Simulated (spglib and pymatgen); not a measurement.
**MgCu$_{2}$ in Fd-3m**

Space group Fd-3m, origin choice 1 (No. 227); a = 6.962 Å, b = 6.962 Å, c = 6.962 Å, α = 90.00°, β = 90.00°, γ = 90.00°

```tsv
atom	site	symmetry	x	y	z
Mg	8a	-43m	0.0000	0.0000	0.0000
Cu	16d	.-3m	0.6250	0.6250	0.6250
```

All Mg atoms are moved by 0.15 Å along [001], the rest is kept.

**Question.** Give the symmetry of the changed crystal and its independent sites.

**Answer.** Tetragonal, point group 4mm (order 8, from 48), Pearson symbol tI12. Sites in one of the equivalent settings:

Space group I4₁md (No. 109); a = 4.923 Å, b = 4.923 Å, c = 6.962 Å, α = 90.00°, β = 90.00°, γ = 90.00°

```tsv
atom	site	symmetry	x	y	z
Mg	4a	2mm.	0.0000	0.0000	0.9785
Cu	8b	.m.	0.2500	0.0000	0.3750
```

The structure is the DFT-relaxed one (GGA, GGA+U or r2SCAN) of Materials Project entry mp-1038. (spglib and pymatgen; tolerance 0.01 Å.)
